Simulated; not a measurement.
# Sc on V(100): change of the work function

Aim: the work function of V(100) at several coverages of Sc (hollow site), and the dipole that each adsorbate carries.

Program: an electronic-structure code. Level of theory: plane-wave DFT, PBE-D3(BJ), built-in PAW, in the first sound run; inputs show where later runs differ. Results are calculated unless marked as measured.

## (1) Starting point

The cell holds 5 atoms: 5 V. Cell: a = 3.020 Å, b = 3.020 Å, c = 24.040 Å, α = 90.0°, β = 90.0°, γ = 90.0°. Vacuum lies along c.

## (2) The clean slab

The bare slab comes first, as the zero from which every change is counted. The two lowest layers are held at bulk places and the upper ones relax. The dipole correction removes the false field that a one-sided slab makes across the periodic vacuum, so each face gets a flat vacuum level of its own.

File input.yaml:

```yaml
crystal:
  lattice:
    - [3.02, 0.0, 0.0]
    - [0.0, 3.02, 0.0]
    - [0.0, 0.0, 24.04]
  atoms:
    - { symbol: V, position: [0.0, 0.0, 0.3743760399] }
    - { symbol: V, position: [0.5, 0.5, 0.43718802] }
    - { symbol: V, position: [0.0, 0.0, 0.5] }
    - { symbol: V, position: [0.5, 0.5, 0.56281198] }
    - { symbol: V, position: [0.0, 0.0, 0.6256239601] }
kpoints:
  mp_grid: { grid: [10, 10, 1] }
hamiltonian:
  xc: pbe
  dispersion: d3bj
scf:
  occupations: { method: fermi_dirac, width: 0.1 }
  convergence: { dr2_threshold: 1.0e-08 }
efield:
  axis: 3
  dipole_correction: true
  ramp_position: 0.97
  ramp_width: 0.06
relax:
  f_tol: 0.02
  max_steps: 60
  constraints: [{ sites: [0, 1] }]
output:
  write_potential: true
  write_density: true
  volumetric_format: npy
```

On the command line:

```
dft run input.yaml --threads 4 --pin off --max-ram 12288MiB --backend cpu --events-out ev --progress --plain --runs-dir out
```

Numbers of over 12 decimals in the logs are rounded to 6 here.

Log:

```text
Engine: dft, aarch64-unknown-linux-gnu
Pseudopotentials: kind: paw
Pseudopotential: V, paw, valence charge 13, recommended cutoff 420 eV (normal), V.paw
Functional definition: PBE
  parameter kappa = 0.804
  parameter beta = 0.066725
  exchange = pbe_x(kappa = kappa, mu = beta*pi^2/3)
  correlation = pbe_c(beta = beta)
Crystal: 5 atoms, lattice volume = 219.254 Å³
Basis set: ecut = 420 eV, 4241 PW (Γ), exchange–correlation on 48×48×324 points (8 copies of the dense FFT grid, shifted against one another)
Bands: 39, of which v1, the nominal top of the filled ones, is band 33 counted from 1 (32 counted from 0)
Symmetry: 8 space group operations
k-points: 21 of 100
Non-local potential: V, projectors of the file, l = 0: 3, l = 1: 2, l = 2: 3, l = 3: 1
PAW form: soft (Blöchl's): semilocal exchange-correlation on the pseudo side does not see the compensation charge
PAW one-centre angular grid: V, 590 points (default); XC on 64 Gauss nodes
Initial density: superposition of atomic densities (neutral atoms: chi_scale 0, normalization atom), corrected by the library's trained network
Initial wavefunctions: pseudopotential atomic-orbital guess
Functional: x = pbe(κ = 0.804, μ = 0.219515), c = pbe(β = 0.066725)
SCF iter   1: F=—  HF=-14561.396939 eV  |F-HF|=—  |Δ(HF+E_count)|=         —  Δρ=6.90e-3  dr2=9.49e-2  ethr=1.77e-3  p=0.000 e·Å  D=2.72e-13 V/Å  ΔV_dip=-0.00 eV  dr2_dipole=1.01e-6  V_vac-E_F(+/−)=3.85/3.85 eV  ⟨swp⟩=7.8  Hψ=3439  notcnv=0
efield: sawtooth ramp at fractional position 0.9700 (set: `efield.ramp_position`, or a place that a band, a saddle search or an elastic batch's reference lends), width 0.0600; the density the first Hamiltonian is built on has a dipole p = 0.000 e·Å; the dipole correction subtracts the counter field D = 2.72e-13 V/Å, which shifts the + side's vacuum level by -0.00 eV against the − side's; the planar-averaged density in the ramp window peaks in size at 2.6e-5 e/Å³
preconditioner: auto → LDOS  [metal: Δε(μ)=0.024 eV  Ē_g=2.393 eV  σ=0.100 eV  W_gap=0.06  n_scr=44 (ndim 8)  ℏωp=12.5 eV  f_vac=0.599  D(μ)=7.81/eV (n_scr^D=62)  β→1.0]
SCF iter   2: F=—  HF=-14561.397002 eV  |F-HF|=—  |Δ(HF+E_count)|=   6.33e-5  Δρ=4.89e-3  dr2=4.38e-2  ethr=1.46e-4  p=-0.000 e·Å  D=-2.65e-5 V/Å  ΔV_dip=0.00 eV  dr2_dipole=1.05e-6  V_vac-E_F(+/−)=3.78/3.78 eV  ⟨swp⟩=3.0  Hψ=1998  notcnv=0
SCF iter   3: F=—  HF=-14561.391095 eV  |F-HF|=—  |Δ(HF+E_count)|=   5.91e-3  Δρ=1.30e-3  dr2=6.98e-3  ethr=6.74e-5  p=-0.000 e·Å  D=-1.39e-5 V/Å  ΔV_dip=0.00 eV  dr2_dipole=1.50e-7  V_vac-E_F(+/−)=3.79/3.79 eV  ⟨swp⟩=2.0  Hψ=1175  notcnv=0
SCF iter   4: F=—  HF=-14561.391123 eV  |F-HF|=—  |Δ(HF+E_count)|=   2.75e-5  Δρ=3.34e-4  dr2=2.82e-4  ethr=1.07e-5  p=-0.000 e·Å  D=-3.69e-6 V/Å  ΔV_dip=0.00 eV  dr2_dipole=4.47e-10  V_vac-E_F(+/−)=3.81/3.81 eV  ⟨swp⟩=1.8  Hψ=903  notcnv=0
SCF iter   5: F=—  HF=-14561.391135 eV  |F-HF|=—  |Δ(HF+E_count)|=   1.17e-5  Δρ=9.96e-5  dr2=7.09e-5  ethr=4.35e-7  p=-0.000 e·Å  D=-3.11e-6 V/Å  ΔV_dip=0.00 eV  dr2_dipole=8.30e-12  V_vac-E_F(+/−)=3.82/3.82 eV  ⟨swp⟩=2.6  Hψ=1424  notcnv=0
SCF iter   6: F=—  HF=-14561.391181 eV  |F-HF|=—  |Δ(HF+E_count)|=   4.66e-5  Δρ=6.07e-5  dr2=1.89e-5  ethr=1.09e-7  p=-0.000 e·Å  D=-1.04e-6 V/Å  ΔV_dip=0.00 eV  dr2_dipole=2.59e-12  V_vac-E_F(+/−)=3.83/3.83 eV  ⟨swp⟩=2.1  Hψ=1071  notcnv=0
SCF iter   7: F=—  HF=-14561.391182 eV  |F-HF|=—  |Δ(HF+E_count)|=   1.22e-6  Δρ=1.52e-5  dr2=1.58e-6  ethr=2.91e-8  p=-0.000 e·Å  D=-4.22e-7 V/Å  ΔV_dip=0.00 eV  dr2_dipole=7.08e-11  V_vac-E_F(+/−)=3.84/3.84 eV  ⟨swp⟩=2.1  Hψ=1086  notcnv=0
SCF iter   8: F=—  HF=-14561.391332 eV  |F-HF|=—  |Δ(HF+E_count)|=   1.50e-4  Δρ=1.20e-5  dr2=3.21e-7  ethr=2.43e-9  p=0.000 e·Å  D=1.34e-8 V/Å  ΔV_dip=-0.00 eV  dr2_dipole=1.20e-11  V_vac-E_F(+/−)=3.84/3.84 eV  ⟨swp⟩=2.5  Hψ=1301  notcnv=0
SCF iter   9: F=—  HF=-14561.391332 eV  |F-HF|=—  |Δ(HF+E_count)|=   1.15e-8  Δρ=2.94e-6  dr2=2.82e-8  ethr=4.94e-10  p=0.000 e·Å  D=2.16e-8 V/Å  ΔV_dip=-0.00 eV  dr2_dipole=4.52e-13  V_vac-E_F(+/−)=3.84/3.84 eV  ⟨swp⟩=2.8  Hψ=1579  notcnv=0
SCF iter  10: F=-14561.391332 eV  HF=-14561.391332 eV  |F-HF|=2.75e-9  |Δ(HF+E_count)|=   3.78e-8  Δρ=1.17e-6  dr2=4.41e-9  ethr=1.54e-11  p=0.000 e·Å  D=2.81e-10 V/Å  ΔV_dip=-0.00 eV  dr2_dipole=1.50e-12  V_vac-E_F(+/−)=3.84/3.84 eV  ⟨swp⟩=10.0  Hψ=5429  notcnv=0
SCF 1 converged in 10 iterations: F = -14561.391332 eV  dr2 = 4.41e-9
  greatest PAW one-centre occupation: 1.000 electrons in one spin orbital (limit 2), on the V atom at site 3 (counted from 0), in its partial waves of l = 0
relax step   1: F+E_penalty+E_count = -14561.39133204 eV  Δ(F+E_penalty+E_count) = +0.000e0 eV  max|allowed force component| = 1.368e0 eV/Å  Δτ_max = 0.0000 Å  (10 SCF iters, accepted)
Initial density: handed on by an earlier stage of this run
Initial wavefunctions: those handed on with the density
SCF iter   1: F=—  HF=-14561.738221 eV  |F-HF|=—  |Δ(HF+E_count)|=         —  Δρ=2.35e-2  dr2=3.57e0  ethr=3.10e-3  p=-0.000 e·Å  D=-2.31e-7 V/Å  ΔV_dip=0.00 eV  dr2_dipole=1.23e-2  V_vac-E_F(+/−)=3.91/3.91 eV  ⟨swp⟩=4.2  Hψ=2056  notcnv=0
efield: sawtooth ramp at fractional position 0.9700 (set: `efield.ramp_position`, or a place that a band, a saddle search or an elastic batch's reference lends), width 0.0600; the density the first Hamiltonian is built on has a dipole p = -0.000 e·Å; the dipole correction subtracts the counter field D = -2.31e-7 V/Å, which shifts the + side's vacuum level by +0.00 eV against the − side's; the planar-averaged density in the ramp window peaks in size at 4.3e-6 e/Å³
preconditioner: auto → LDOS  [metal: Δε(μ)=0.060 eV  Ē_g=2.550 eV  σ=0.100 eV  W_gap=0.15  n_scr=44 (ndim 8)  ℏωp=12.5 eV  f_vac=0.606  D(μ)=6.23/eV (n_scr^D=44)  β→1.0]
SCF iter   2: F=—  HF=-14561.728027 eV  |F-HF|=—  |Δ(HF+E_count)|=   1.02e-2  Δρ=2.56e-2  dr2=4.68e0  ethr=3.10e-3  p=0.031 e·Å  D=2.59e-2 V/Å  ΔV_dip=-0.62 eV  dr2_dipole=7.12e-1  V_vac-E_F(+/−)=3.24/3.87 eV  ⟨swp⟩=2.7  Hψ=1367  notcnv=0
SCF iter   3: F=—  HF=-14561.573343 eV  |F-HF|=—  |Δ(HF+E_count)|=   1.55e-1  Δρ=2.46e-3  dr2=4.55e-2  ethr=3.10e-3  p=0.012 e·Å  D=9.53e-3 V/Å  ΔV_dip=-0.23 eV  dr2_dipole=1.57e-2  V_vac-E_F(+/−)=3.63/3.86 eV  ⟨swp⟩=2.0  Hψ=1158  notcnv=0
SCF iter   4: F=—  HF=-14561.572645 eV  |F-HF|=—  |Δ(HF+E_count)|=   6.98e-4  Δρ=1.82e-3  dr2=1.90e-2  ethr=7.01e-5  p=0.008 e·Å  D=6.57e-3 V/Å  ΔV_dip=-0.16 eV  dr2_dipole=5.46e-3  V_vac-E_F(+/−)=3.69/3.85 eV  ⟨swp⟩=2.2  Hψ=1246  notcnv=0
[...]
SCF iter   8: F=—  HF=-14561.606299 eV  |F-HF|=—  |Δ(HF+E_count)|=   2.70e-5  Δρ=3.61e-5  dr2=4.23e-6  ethr=9.34e-8  p=0.006 e·Å  D=4.92e-3 V/Å  ΔV_dip=-0.12 eV  dr2_dipole=7.12e-8  V_vac-E_F(+/−)=3.71/3.83 eV  ⟨swp⟩=1.8  Hψ=925  notcnv=0
SCF iter   9: F=—  HF=-14561.606458 eV  |F-HF|=—  |Δ(HF+E_count)|=   1.59e-4  Δρ=1.26e-5  dr2=5.20e-7  ethr=6.51e-9  p=0.006 e·Å  D=4.78e-3 V/Å  ΔV_dip=-0.12 eV  dr2_dipole=3.64e-10  V_vac-E_F(+/−)=3.71/3.83 eV  ⟨swp⟩=2.3  Hψ=1177  notcnv=0
SCF iter  10: F=—  HF=-14561.606458 eV  |F-HF|=—  |Δ(HF+E_count)|=   1.43e-7  Δρ=4.31e-6  dr2=5.70e-8  ethr=8.00e-10  p=0.006 e·Å  D=4.73e-3 V/Å  ΔV_dip=-0.11 eV  dr2_dipole=2.79e-10  V_vac-E_F(+/−)=3.71/3.83 eV  ⟨swp⟩=2.5  Hψ=1246  notcnv=0
SCF iter  11: F=-14561.606458 eV  HF=-14561.606458 eV  |F-HF|=1.44e-8  |Δ(HF+E_count)|=   3.85e-8  Δρ=1.18e-6  dr2=3.82e-9  ethr=1.54e-11  p=0.006 e·Å  D=4.72e-3 V/Å  ΔV_dip=-0.11 eV  dr2_dipole=6.12e-14  V_vac-E_F(+/−)=3.71/3.83 eV  ⟨swp⟩=10.3  Hψ=5688  notcnv=0
SCF 3 converged in 11 iterations: F = -14561.606458 eV  dr2 = 3.82e-9
relax step   3: F+E_penalty+E_count = -14561.60645823 eV  Δ(F+E_penalty+E_count) = -3.449e-2 eV  max|allowed force component| = 1.161e-1 eV/Å  Δτ_max = 0.1810 Å  (11 SCF iters, accepted)
[...]
relax step   4: F+E_penalty+E_count = -14561.60980502 eV  Δ(F+E_penalty+E_count) = -3.347e-3 eV  max|allowed force component| = 3.156e-2 eV/Å  Δτ_max = 0.0397 Å  (10 SCF iters, accepted)
SCF iter   1: F=—  HF=-14561.609937 eV  |F-HF|=—  |Δ(HF+E_count)|=         —  Δρ=8.09e-4  dr2=9.90e-3  ethr=8.51e-5  p=0.006 e·Å  D=4.89e-3 V/Å  ΔV_dip=-0.12 eV  dr2_dipole=1.95e-3  V_vac-E_F(+/−)=3.71/3.83 eV  ⟨swp⟩=1.1  Hψ=1158  notcnv=0
efield: sawtooth ramp at fractional position 0.9700 (set: `efield.ramp_position`, or a place that a band, a saddle search or an elastic batch's reference lends), width 0.0600; the density the first Hamiltonian is built on has a dipole p = 0.006 e·Å; the dipole correction subtracts the counter field D = 4.89e-3 V/Å, which shifts the + side's vacuum level by -0.12 eV against the − side's; the planar-averaged density in the ramp window peaks in size at 4.3e-6 e/Å³
preconditioner: auto → LDOS  [metal: Δε(μ)=0.018 eV  Ē_g=2.525 eV  σ=0.100 eV  W_gap=0.04  n_scr=44 (ndim 8)  ℏωp=12.5 eV  f_vac=0.610  D(μ)=6.50/eV (n_scr^D=44)  β→1.0]
SCF iter   2: F=—  HF=-14561.609778 eV  |F-HF|=—  |Δ(HF+E_count)|=   1.59e-4  Δρ=5.47e-4  dr2=2.44e-3  ethr=1.52e-5  p=0.006 e·Å  D=5.08e-3 V/Å  ΔV_dip=-0.12 eV  dr2_dipole=3.04e-5  V_vac-E_F(+/−)=3.71/3.83 eV  ⟨swp⟩=1.0  Hψ=987  notcnv=0
SCF iter   3: F=—  HF=-14561.609748 eV  |F-HF|=—  |Δ(HF+E_count)|=   2.97e-5  Δρ=1.64e-4  dr2=1.75e-4  ethr=3.75e-6  p=0.006 e·Å  D=4.95e-3 V/Å  ΔV_dip=-0.12 eV  dr2_dipole=1.72e-5  V_vac-E_F(+/−)=3.71/3.83 eV  ⟨swp⟩=1.9  Hψ=893  notcnv=0
SCF iter   4: F=—  HF=-14561.609750 eV  |F-HF|=—  |Δ(HF+E_count)|=   1.72e-6  Δρ=2.95e-5  dr2=3.24e-6  ethr=2.69e-7  p=0.006 e·Å  D=4.93e-3 V/Å  ΔV_dip=-0.12 eV  dr2_dipole=1.72e-9  V_vac-E_F(+/−)=3.71/3.83 eV  ⟨swp⟩=2.0  Hψ=1040  notcnv=0
SCF iter   5: F=—  HF=-14561.609862 eV  |F-HF|=—  |Δ(HF+E_count)|=   1.12e-4  Δρ=8.56e-6  dr2=2.86e-7  ethr=4.98e-9  p=0.006 e·Å  D=4.91e-3 V/Å  ΔV_dip=-0.12 eV  dr2_dipole=2.14e-10  V_vac-E_F(+/−)=3.71/3.83 eV  ⟨swp⟩=2.9  Hψ=1203  notcnv=0
SCF iter   6: F=—  HF=-14561.609862 eV  |F-HF|=—  |Δ(HF+E_count)|=   3.00e-7  Δρ=3.70e-6  dr2=6.57e-8  ethr=4.40e-10  p=0.006 e·Å  D=4.89e-3 V/Å  ΔV_dip=-0.12 eV  dr2_dipole=9.61e-12  V_vac-E_F(+/−)=3.71/3.83 eV  ⟨swp⟩=2.4  Hψ=1107  notcnv=0
SCF iter   7: F=—  HF=-14561.609862 eV  |F-HF|=—  |Δ(HF+E_count)|=   6.36e-8  Δρ=1.41e-6  dr2=1.53e-8  ethr=1.01e-10  p=0.006 e·Å  D=4.87e-3 V/Å  ΔV_dip=-0.12 eV  dr2_dipole=5.80e-9  V_vac-E_F(+/−)=3.71/3.83 eV  ⟨swp⟩=2.1  Hψ=1110  notcnv=0
SCF iter   8: F=-14561.609862 eV  HF=-14561.609862 eV  |F-HF|=9.19e-9  |Δ(HF+E_count)|=   3.95e-9  Δρ=5.06e-7  dr2=1.59e-9  ethr=1.54e-11  p=0.006 e·Å  D=4.86e-3 V/Å  ΔV_dip=-0.12 eV  dr2_dipole=3.54e-10  V_vac-E_F(+/−)=3.71/3.83 eV  ⟨swp⟩=9.6  Hψ=5236  notcnv=0
SCF 5 converged in 8 iterations: F = -14561.609862 eV  dr2 = 1.59e-9
relax step   5: F+E_penalty+E_count = -14561.60986199 eV  Δ(F+E_penalty+E_count) = -5.697e-5 eV  max|allowed force component| = 1.647e-3 eV/Å  Δτ_max = 0.0036 Å  (8 SCF iters, accepted)
NSCF: frozen V_eff on 21 k-points
the band table was solved once a step of the walk had ended and its energy, with any forces and stress, was formed, with the checks that follow a solve (3636 applications of the Hamiltonian). They found nothing against the state; the energy, forces and stress were not computed again (output.eigenvalues in the input reference)
WARN: The output density's exchange-correlation potential varies sharply where the density is thin. Do not read a vacuum level from v_tot or v_xc, or from such a field of the output density. On a cell that repeats whose density bears no net charge and no dipole along the vacuum's axis use v_es (v_loc + v_h of the components); under efield.dipole_correction with no amplitude use v_es + v_field, which holds any externa [...]
SCF converged after 8 iterations
Free energy (F): -14561.609862 eV
Harris-Foulkes:  -14561.609862 eV  (|F-HF|=9.19e-9)
Internal energy: -14561.388109 eV  (E = F + TS)
E sigma→0 (E₀):  -14561.498985 eV
Entropy (-TS):   -0.221753 eV (-44.351 meV/atom)
Fermi energy:    2.665091 eV
Dipole field:    D = 0.004834 V/Å  (p = 0.005857 e·Å, saw-weighted, corrected)
Work function:   Φ+ = 3.7124 eV   Φ− = 3.8286 eV
Levels:          The Fermi level and band energies are counted from a zero that moves with the ramp; work functions are not
--- Per-component energies (eV) ---
  E_band       = -1636.245140
  E_kinetic    = 1674.992997
  E_local      = -87696.405878  (includes V_loc(G=0)·N_el)
  E_nonlocal   = -223.640523
  E_hartree    = 43210.289816
  E_xc         = -647.870198
  E_vxc        = -820.907258  (∫ρ·V_xc dr)
  E_paw        = -5565.011957  (= ΣΔE_a)
  E_vpaw       = -990.903279  (= ΣTr[D̂ρ^β])
  E_aug_tail   = 0.001340  (compensation charges beyond the density's cutoff)
  E_efield     = 0.000014  (sawtooth field / dipole correction)
  E_vefield    = 0.031324  (∫n·V_field dr)
  E_ewald      = 34688.589275
  E_disp       = -2.332995  (pairwise vdW)
  E_smearing   = -0.221753  (= −TS)
  E_closure    = -0.000000  (closes the sum)
  Σ components = -14561.609862   (vs F -14561.609862, Δ=0.00e0)
--- Forces (eV/Å), atoms counted from 1 ---
  atom   1  V      0.00000000     0.00000000     1.33159627
  atom   2  V     -0.00000000    -0.00000000    -1.33224406
  atom   3  V      0.00000000     0.00000000     0.00164676
  atom   4  V      0.00000000     0.00000000     0.00032891
  atom   5  V     -0.00000000     0.00000000    -0.00132085
  max |Σ_I F_I| component: 7.03e-6 eV/Å
--- Band table (eV; the first three rows and the last of 21) ---
  k-point 0: bands = [... 29 lower, 2.7745, 2.7755, 2.9182, 2.9182, 3.0783, 3.0783, 3.2811, 3.2811, ... 2 higher]
  k-point 1: bands = [... 29 lower, 2.5317, 2.6922, 2.6988, 2.9621, 2.9898, 3.1212, 3.1484, 3.3947, ... 2 higher]
  k-point 2: bands = [... 29 lower, 2.2745, 2.2745, 2.5733, 2.7491, 2.9853, 3.0309, 3.4569, 3.7524, ... 2 higher]
  k-point 20: bands = [... 29 lower, 1.7290, 1.7290, 2.4094, 2.4094, 4.1796, 4.2285, 4.3745, 4.3745, ... 2 higher]
--- Relaxed structure (5 steps of the walk, 5 accepted, 0 SCFs on fresh bases) ---
  F+E_penalty+E_count = -14561.60986199 eV   max|allowed force component| = 1.647e-3 eV/Å
  atoms:
    - { symbol: V, position: [0.0, 0.0, 0.3743760399] }
    - { symbol: V, position: [0.500000, 0.500000, 0.437188] }
    - { symbol: V, position: [-4.963364735003828e-18, 0, 0.496791] }
    - { symbol: V, position: [0.500000, 0.500000, 0.559288] }
    - { symbol: V, position: [-2.1627484189720547e-17, 0.0, 0.611640] }
```

It took 24 s on 4 threads of Arm Neoverse V1, shared host; peak memory 0.59 GiB.

This run has no spin polarisation, although V can carry a moment.

Relaxation path:

| step | energy less that of the first step (eV) | largest force component (eV/Å) |
| --- | --- | --- |
| 1 | 0.0000 | 1.3681 |
| 2 | -0.1806 | 0.5669 |
| 3 | -0.2151 | 0.1161 |
| 4 | -0.2185 | 0.0316 |
| 5 | -0.2185 | 0.0016 |

The run keeps the 8 symmetry operations that it works with, so distortions that break them were not tested.

The atoms that moved most (Å):

| atom | dx | dy | dz | length |
| --- | --- | --- | --- | --- |
| V5 | 0.000 | 0.000 | -0.336 | 0.336 |
| V4 | 0.000 | 0.000 | -0.085 | 0.085 |
| V3 | 0.000 | 0.000 | -0.077 | 0.077 |

This step gave:

- energy at zero smearing: -14561.4990 eV
- work function, upper face: 3.712 eV
- work function, lower face: 3.829 eV
- dipole along the normal: 0.005857 e·Å
- step between the vacuum levels: -0.1162 eV

Running mean over 1.51 Å of the planar mean; the ramp of the sawtooth is left out. Electron's electrostatic potential energy less the Fermi level against z:

z (Å), electron's electrostatic potential energy less the Fermi level (eV) and a bar from the least value:
```
      3.0       3.83 ##############################
      3.5       3.83 ##############################
      4.0       3.83 ##############################
      4.5       3.83 ##############################
      5.0       3.82 ##############################
      5.5       3.80 ##############################
      6.0       3.74 ##############################
      6.5       3.58 #############################
      7.0       3.14 ############################
      7.5       1.85 ##########################
      8.0      -1.26 ###################
      8.5      -4.91 ##########
      9.0      -7.40 #####
      9.5      -7.87 ####
     10.0      -7.84 ####
     10.5      -8.02 ####
     11.0      -8.34 ###
     11.5      -8.37 ###
     12.0      -8.11 ###
     12.5      -7.91 ####
     13.0      -8.04 ###
     13.5      -8.97 #
     14.0      -9.59 
     14.5      -9.16 #
     15.0      -6.50 #######
     15.5      -2.72 ###############
     16.0       0.84 #######################
     16.5       2.76 ############################
     17.0       3.38 #############################
     17.5       3.60 #############################
     18.0       3.67 ##############################
     18.5       3.70 ##############################
     19.0       3.71 ##############################
     19.5       3.71 ##############################
     20.0       3.71 ##############################
     20.5       3.71 ##############################
     21.0       3.71 ##############################
```

The relaxation took 5 steps and lowered the energy by 0.22 eV; the largest force on the free atoms ends at 0.0016 eV/Å.

The work function of the upper face is 3.71 eV.

[end of part 1 of 5]

[Logs are printed without paths, hosts, clocks, repeated set-up lines and the standing remarks that a program may print on its own settings, such as how far it seeks lower states.]

[Hosts, paths, dates, database ids (printed as entryN), source tags and the programs' standing remarks are cut or masked in the printed files.]

[Maps of the electrostatic potential energy from the program leave out the sawtooth potential of an applied field or a dipole correction, so their vacuum need not be flat; planar profiles and work functions include it.]
